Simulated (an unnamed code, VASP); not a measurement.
# BAs in two plane-wave programs, part 2 of 2

Wanted: the spread between two codes on one cell, functional and k mesh.  The cell comes out of the VASP series on this material, whose earlier steps may have relaxed, scaled or displaced it; both programs get it as it stands.

VASP 6.6.1 and the unnamed code.

So far: The structure; VASP: elastic constants, PBE.

### 3. The unnamed code: elastic constants, PBE

Level of this step: the unnamed code beside VASP: Kohn-Sham DFT, plane waves, PBE (unnamed code).

The unnamed code runs on its default PAW (the set named soft_2) files.

The same cell, functional, mesh and smearing now go to the unnamed code, which takes its cutoff from its data sets.

input.yaml reads:

```yaml
crystal:
  lattice:
    - [0.0, 2.4084771865, 2.4084771865]
    - [2.4084771865, 0.0, 2.4084771865]
    - [2.4084771865, 2.4084771865, 0.0]
  atoms:
    - { symbol: B, position: [0.0, 0.0, 0.0] }
    - { symbol: As, position: [0.25, 0.25, 0.25] }
hamiltonian:
  xc: pbe
  pseudopotentials: { kind: paw }
kpoints:
  mp_grid: { grid: [8, 8, 8] }
scf:
  occupations: { method: gaussian, width: 0.05 }
elastic:
  mode: relaxed_ion
  stencil: two_point
output:
  forces: true
  stress: true
```

Launch:

```sh
$ dft run input.yaml --threads 4 --pin off --max-ram 9216MiB --backend cpu --events-out ev --progress --plain --runs-dir out
```

Numbers of over 12 decimals in the logs are rounded to 6 here.

What it wrote:

```text
Engine: dft, aarch64-unknown-linux-gnu
Pseudopotentials: kind: paw
Pseudopotential: B, paw, valence charge 3, recommended cutoff 420 eV (normal), B.paw
Pseudopotential: As, paw, valence charge 15, recommended cutoff 420 eV (normal), As.paw
Functional definition: PBE
  parameter kappa = 0.804
  parameter beta = 0.066725
  exchange = pbe_x(kappa = kappa, mu = beta*pi^2/3)
  correlation = pbe_c(beta = beta)
Crystal: 2 atoms, lattice volume = 27.942 Å³
Basis set: ecut = 420 eV, 537 PW (Γ), exchange–correlation on 48×48×48 points (8 copies of the dense FFT grid, shifted against one another)
Bands: 13, of which v1, the nominal top of the filled ones, is band 9 counted from 1 (8 counted from 0)
Symmetry: 24 space group operations
Space group: F-43m (ITA 216), of the structure as read, at distance tolerance 3.0e-5 Å
k-points: 29 of 512 (time reversal used)
Non-local potential: B, projectors of the file, l = 0: 2, l = 1: 2, l = 2: 1
Non-local potential: As, projectors of the file, l = 0: 2, l = 1: 2, l = 2: 3, l = 3: 1
PAW form: soft (Blöchl's): semilocal exchange-correlation on the pseudo side does not see the compensation charge
PAW one-centre angular grid: B, 110 points (default); XC on 64 Gauss nodes
PAW one-centre angular grid: As, 590 points (default); XC on 64 Gauss nodes
Initial density: superposition of atomic densities (neutral atoms: chi_scale 0, normalization atom), corrected by the library's trained network
Initial wavefunctions: pseudopotential atomic-orbital guess
Functional: x = pbe(κ = 0.804, μ = 0.219515), c = pbe(β = 0.066725)
SCF iter   1: F=—  HF=-5012.102503 eV  |F-HF|=—  |Δ(HF+E_count)|=         —  Δρ=7.11e-4  dr2=6.19e-5  ethr=1.77e-3  ⟨swp⟩=5.4  Hψ=2136  notcnv=0
preconditioner: auto → none  [insulator: Δε(μ)=1.222 eV  Ē_g=12.218 eV  σ=0.050 eV  W_gap=1.00  n_scr=8 (ndim 8)  ℏωp=19.9 eV  f_vac=0.001  D(μ)=0.00/eV (n_scr^D=0)  ε∞_Penn≈3.6]
SCF iter   2: F=—  HF=-5012.102515 eV  |F-HF|=—  |Δ(HF+E_count)|=   1.17e-5  Δρ=4.11e-4  dr2=2.71e-5  ethr=3.44e-7  ⟨swp⟩=2.7  Hψ=889  notcnv=0
SCF iter   3: F=—  HF=-5012.102536 eV  |F-HF|=—  |Δ(HF+E_count)|=   2.13e-5  Δρ=2.32e-4  dr2=3.79e-6  ethr=1.51e-7  ⟨swp⟩=2.6  Hψ=618  notcnv=0
SCF iter   4: F=—  HF=-5012.102560 eV  |F-HF|=—  |Δ(HF+E_count)|=   2.44e-5  Δρ=5.11e-5  dr2=1.07e-6  ethr=2.10e-8  ⟨swp⟩=2.0  Hψ=638  notcnv=0
SCF iter   5: F=—  HF=-5012.102560 eV  |F-HF|=—  |Δ(HF+E_count)|=   2.32e-7  Δρ=1.31e-5  dr2=6.82e-8  ethr=5.94e-9  ⟨swp⟩=2.0  Hψ=631  notcnv=0
SCF iter   6: F=—  HF=-5012.102560 eV  |F-HF|=—  |Δ(HF+E_count)|=   1.37e-8  Δρ=5.26e-6  dr2=9.34e-9  ethr=3.79e-10  ⟨swp⟩=1.9  Hψ=442  notcnv=0
SCF iter   7: F=—  HF=-5012.102560 eV  |F-HF|=—  |Δ(HF+E_count)|=   4.30e-9  Δρ=1.54e-7  dr2=3.95e-12  ethr=5.19e-11  ⟨swp⟩=2.0  Hψ=636  notcnv=0
SCF iter   8: F=—  HF=-5012.102560 eV  |F-HF|=—  |Δ(HF+E_count)|=  2.73e-12  Δρ=2.09e-8  dr2=1.02e-13  ethr=2.19e-14 (applied; sched 1.00e-12)  ⟨swp⟩=2.7  Hψ=618  notcnv=0
SCF iter   9: F=-5012.102560 eV  HF=-5012.102560 eV  |F-HF|=1.82e-12  |Δ(HF+E_count)|=  1.82e-12  Δρ=2.80e-9  dr2=2.22e-15  ethr=1.00e-12  ⟨swp⟩=3.9  Hψ=1089  notcnv=0
SCF 1 converged in 9 iterations: F = -5012.102560 eV  dr2 = 2.22e-15
  greatest PAW one-centre occupation: 0.999 electrons in one spin orbital (limit 2), on the As atom at site 1 (counted from 0), in its partial waves of l = 2
Crystal: 2 atoms, lattice volume = 27.886 Å³
Symmetry: 8 space group operations
k-points: 59 of 512 (time reversal used)
Initial density: handed on by an earlier stage of this run
Initial wavefunctions: those handed on with the density
iter 1 solved again at ethr=2.05e-7 eV; its pass at ethr=3.10e-3 eV (dr2=3.69e-5 eV) is discarded
SCF iter   1: F=—  HF=-5012.102701 eV  |F-HF|=—  |Δ(HF+E_count)|=         —  Δρ=3.06e-4  dr2=3.65e-5  ethr=2.05e-7  ⟨swp⟩=2.6  Hψ=4902  notcnv=0
preconditioner: auto → none  [insulator: Δε(μ)=1.191 eV  Ē_g=12.232 eV  σ=0.050 eV  W_gap=1.00  n_scr=8 (ndim 8)  ℏωp=19.9 eV  f_vac=0.001  D(μ)=0.00/eV (n_scr^D=0)  ε∞_Penn≈3.6]
SCF iter   2: F=—  HF=-5012.102694 eV  |F-HF|=—  |Δ(HF+E_count)|=   7.00e-6  Δρ=8.39e-5  dr2=2.04e-6  ethr=2.03e-7  ⟨swp⟩=2.0  Hψ=955  notcnv=0
SCF iter   3: F=—  HF=-5012.102693 eV  |F-HF|=—  |Δ(HF+E_count)|=   4.46e-7  Δρ=3.65e-5  dr2=3.04e-7  ethr=1.13e-8  ⟨swp⟩=2.9  Hψ=1300  notcnv=0
SCF iter   4: F=—  HF=-5012.102693 eV  |F-HF|=—  |Δ(HF+E_count)|=   8.24e-8  Δρ=1.49e-5  dr2=5.58e-8  ethr=1.69e-9  ⟨swp⟩=2.0  Hψ=1299  notcnv=0
SCF iter   5: F=—  HF=-5012.102693 eV  |F-HF|=—  |Δ(HF+E_count)|=   9.30e-9  Δρ=3.66e-6  dr2=2.68e-9  ethr=3.10e-10  ⟨swp⟩=3.0  Hψ=1307  notcnv=0
SCF iter   6: F=—  HF=-5012.102693 eV  |F-HF|=—  |Δ(HF+E_count)|=   2.01e-9  Δρ=3.54e-7  dr2=2.90e-11  ethr=1.49e-11  ⟨swp⟩=2.0  Hψ=1011  notcnv=0
SCF iter   7: F=—  HF=-5012.102693 eV  |F-HF|=—  |Δ(HF+E_count)|=  3.00e-11  Δρ=2.22e-8  dr2=1.06e-13  ethr=1.61e-13 (applied; sched 1.00e-12)  ⟨swp⟩=2.1  Hψ=1055  notcnv=0
SCF iter   8: F=-5012.102693 eV  HF=-5012.102693 eV  |F-HF|=1.82e-12  |Δ(HF+E_count)|=    0.00e0  Δρ=1.25e-9  dr2=5.24e-16  ethr=1.00e-12  ⟨swp⟩=4.0  Hψ=2461  notcnv=0
SCF 2 converged in 8 iterations: F = -5012.102693 eV  dr2 = 5.24e-16
Crystal: 2 atoms, lattice volume = 27.998 Å³
[...]
SCF iter   6: F=—  HF=-5012.102516 eV  |F-HF|=—  |Δ(HF+E_count)|=  2.27e-11  Δρ=3.06e-7  dr2=3.68e-11  ethr=1.11e-12  ⟨swp⟩=2.0  Hψ=1606  notcnv=0
SCF iter   7: F=—  HF=-5012.102516 eV  |F-HF|=—  |Δ(HF+E_count)|=  1.18e-11  Δρ=5.80e-8  dr2=1.09e-12  ethr=2.04e-13 (applied; sched 1.00e-12)  ⟨swp⟩=2.0  Hψ=1549  notcnv=0
SCF iter   8: F=-5012.102516 eV  HF=-5012.102516 eV  |F-HF|=9.09e-13  |Δ(HF+E_count)|=    0.00e0  Δρ=8.55e-9  dr2=1.50e-14  ethr=1.00e-12  ⟨swp⟩=4.0  Hψ=4078  notcnv=0
SCF 4 converged in 8 iterations: F = -5012.102516 eV  dr2 = 1.50e-14
relax step   1: F+E_penalty+E_count = -5012.10251599 eV  Δ(F+E_penalty+E_count) = +0.000e0 eV  max|allowed force component| = 1.256e-2 eV/Å  Δτ_max = 0.0000 Å  (8 SCF iters, accepted)
[...]
relax step   2: F+E_penalty+E_count = -5012.10252050 eV  Δ(F+E_penalty+E_count) = -4.510e-6 eV  max|allowed force component| = 3.886e-3 eV/Å  Δτ_max = 0.0003 Å  (6 SCF iters, accepted)
[...]
relax step   3: F+E_penalty+E_count = -5012.10252098 eV  Δ(F+E_penalty+E_count) = -4.778e-7 eV  max|allowed force component| = 2.696e-8 eV/Å  Δτ_max = 0.0001 Å  (6 SCF iters, accepted)
[...]
relax step   1: F+E_penalty+E_count = -5012.10251599 eV  Δ(F+E_penalty+E_count) = +0.000e0 eV  max|allowed force component| = 1.256e-2 eV/Å  Δτ_max = 0.0000 Å  (8 SCF iters, accepted)
[...]
relax step   2: F+E_penalty+E_count = -5012.10252098 eV  Δ(F+E_penalty+E_count) = -4.988e-6 eV  max|allowed force component| = 1.195e-8 eV/Å  Δτ_max = 0.0004 Å  (7 SCF iters, accepted)
iter 1 solved again at ethr=1.00e-12 eV; its pass at ethr=3.10e-3 eV (dr2=4.86e-13 eV) is discarded
SCF iter   1: F=—  HF=-5012.102518 eV  |F-HF|=—  |Δ(HF+E_count)|=         —  Δρ=5.97e-8  dr2=5.21e-13  ethr=1.00e-12  ⟨swp⟩=1.2  Hψ=7048  notcnv=0
SCF iter   2: F=—  HF=-5012.102521 eV  |F-HF|=—  |Δ(HF+E_count)|=   2.72e-6  Δρ=4.00e-8  dr2=4.27e-13  ethr=2.89e-15 (applied; sched 1.00e-12)  ⟨swp⟩=3.0  Hψ=2469  notcnv=0
SCF iter   3: F=-5012.102521 eV  HF=-5012.102521 eV  |F-HF|=2.73e-12  |Δ(HF+E_count)|=  1.82e-12  Δρ=2.26e-8  dr2=9.70e-14  ethr=1.00e-12  ⟨swp⟩=2.4  Hψ=4038  notcnv=0
SCF 10 converged in 3 iterations: F = -5012.102521 eV  dr2 = 9.70e-14
SCF converged after 9 iterations
Free energy (F): -5012.102560 eV
Harris-Foulkes:  -5012.102560 eV  (|F-HF|=1.82e-12)
Internal energy: -5012.102560 eV  (E = F + TS)
E sigma→0 (E₀):  -5012.102560 eV
Fermi energy:    11.341588 eV
--- Per-component energies (eV) ---
  E_band       = -216.228265
  E_kinetic    = 151.008328
  E_local      = -1715.809417  (includes V_loc(G=0)·N_el)
  E_nonlocal   = -657.840871
  E_hartree    = 948.310930
  E_xc         = -111.032722
  E_vxc        = -117.136778  (∫ρ·V_xc dr)
  E_paw        = -1915.278311  (= ΣΔE_a)
  E_vpaw       = 226.928604  (= ΣTr[D̂ρ^β])
  E_aug_tail   = 0.000007  (compensation charges beyond the density's cutoff)
  E_ewald      = -1711.460505
  E_smearing   = -0.000000  (= −TS)
  E_closure    = 0.000000  (closes the sum)
  Σ components = -5012.102560   (vs F -5012.102560, Δ=0.00e0)
--- Forces (eV/Å), atoms counted from 1 ---
  atom   1  B      0.00000000    -0.00000000     0.00000000
  atom   2  As     0.00000000    -0.00000000    -0.00000000
  max |Σ_I F_I| component: 6.29e-16 eV/Å
--- Stress (GPa, compression-positive) ---
       -0.623379       0.000000      -0.000000
       -0.000000      -0.623379       0.000000
       -0.000000       0.000000      -0.623379
  P = ⅓ Tr σ = -0.6234 GPa (-6.234 kbar)
--- Band table (eV; the first three rows and the last of 29) ---
  k-point 0: bands = [... 5 lower, -4.4462, 10.7320, 10.7320, 10.7320, 13.9817, 13.9817, 13.9817, 15.0906]
  k-point 1: bands = [... 5 lower, -4.1961, 8.7906, 10.3066, 10.3066, 14.0258, 14.5441, 14.5441, 16.4470]
  k-point 2: bands = [... 5 lower, -3.4688, 5.8750, 9.6132, 9.6132, 13.6653, 15.3361, 15.3361, 18.4575]
  k-point 28: bands = [... 5 lower, -0.2464, 2.7929, 5.4018, 5.6906, 15.9914, 16.5371, 17.4931, 17.6234]
--- Elastic constants: 2 strain directions × 2 members + reference (group order 24) ---
  dense FFT box of the reference and of every strained cell: 24×24×24
  strains applied: 11, 23; error gains: componentwise 1.00 (the most a stress slope's error grows in a printed constant), spectral 1.73 (1 for all six strains in a standard setting)
  C = ∂σ_k/∂η_j (tension-positive GPa; Voigt order 11 22 33 23 13 12):
       263.753     61.451     61.451     -0.000      0.000      0.000
        61.451    263.753     61.451     -0.000      0.000     -0.000
        61.451     61.451    263.753     -0.000     -0.000      0.000
        -0.000      0.000      0.000    143.452     -0.000     -0.000
        -0.000     -0.000      0.000      0.000    143.452     -0.000
        -0.000      0.000     -0.000      0.000     -0.000    143.452
  reference stress σ⁰ (GPa):      0.623      0.623      0.623     -0.000      0.000      0.000
  C* (energy form; C + prestress term) asymmetry max|C*_kj − C*_jk| = 7.105e-15 GPa — a small one proves nothing (zero by symmetry where the batch's group is 432, −43m or m−3m); a large one is finite-difference/SCF noise where every solve meets its electron count
  moduli (Voigt/Reuss/Hill, GPa): K = 128.89/128.89/128.89   G = 126.53/122.89/124.71   E = 282.89   ν = 0.134
  mechanically stable: yes (min eigenvalue of sym C = 143.45 GPa)
  strain η (Voigt 11):  stress-route row diagonal C_11 = 263.75 GPa, energy-path curvature d²(F+E_count+ΔE)/dδ²/Ω₀ = 264.04 GPa
         δ    σ_11 (GPa)             F (eV)   n_scf  n_hpsi   n_pw
    -2.000e-3       0.0948       -5012.1026932       8   14779    560   relax 0 steps, max|allowed force component| 1.66e-16 eV/Å
     2.000e-3       1.1498       -5012.1022523       5   11112    568   relax 0 steps, max|allowed force component| 1.04e-16 eV/Å
  strain η (Voigt 23):  stress-route row diagonal C_44 = 143.45 GPa, energy-path curvature d²(F+E_count+ΔE)/dδ²/Ω₀ = 143.30 GPa
         δ    σ_23 (GPa)             F (eV)   n_scf  n_hpsi   n_pw
    -2.000e-3      -0.2869       -5012.1025210       3   14347    564   relax 3 steps, max|allowed force component| 2.70e-8 eV/Å
     2.000e-3       0.2869       -5012.1025210       3   14331    564   relax 2 steps, max|allowed force component| 1.19e-8 eV/Å
```

Wall time 7.8 s (4 threads of Arm Neoverse V1, shared host); peak memory 0.36 GiB; 27 s of CPU time.

### 4. Side by side

Known differences besides the PAW data sets themselves: the data sets hold 18 valence electrons in the unnamed code (default PAW (the set named soft_2) files) and 8 in VASP; the cutoff is 420 eV in the unnamed code and 500 eV in VASP; VASP leaves aspherical gradient terms in its spheres out (LASPH is not set), the unnamed code keeps them. Total energies have different zeros and are not compared.

Compared:

| quantity | unnamed code | VASP | difference |
| --- | --- | --- | --- |
| C11 (GPa) | 263.8 | 266.0 | -0.83 % |
| C22 (GPa) | 263.8 | 266.0 | -0.83 % |
| C33 (GPa) | 263.8 | 266.0 | -0.83 % |
| C12 (GPa) | 61.5 | 64.8 | -5.21 % |
| C13 (GPa) | 61.5 | 64.8 | -5.21 % |
| C23 (GPa) | 61.5 | 64.8 | -5.21 % |
| C44 (GPa) | 143.4 | 144.2 | -0.53 % |
| C55 (GPa) | 143.4 | 144.2 | -0.53 % |
| C66 (GPa) | 143.4 | 144.2 | -0.53 % |

### 5. Outcome

```
difference in C12 (elastic constants, PBE) : -5.2 %
```

**Reading.** The difference in C12 is -5.2 % (elastic constants, PBE), at about the 5 % picked in this series as the mark of a large difference. How closely two codes agree says nothing of how well the functional describes the real material.

[Lines on the potential files, build, host, timing and source positions are cut from VASP's logs without a mark.]

[Logs are printed without paths, hosts, clocks, repeated set-up lines and the standing remarks that a program may print on its own settings, such as how far it seeks lower states.]

[Hosts, paths, dates, database ids (printed as entryN), source tags and the programs' standing remarks are cut or masked in the printed files.]
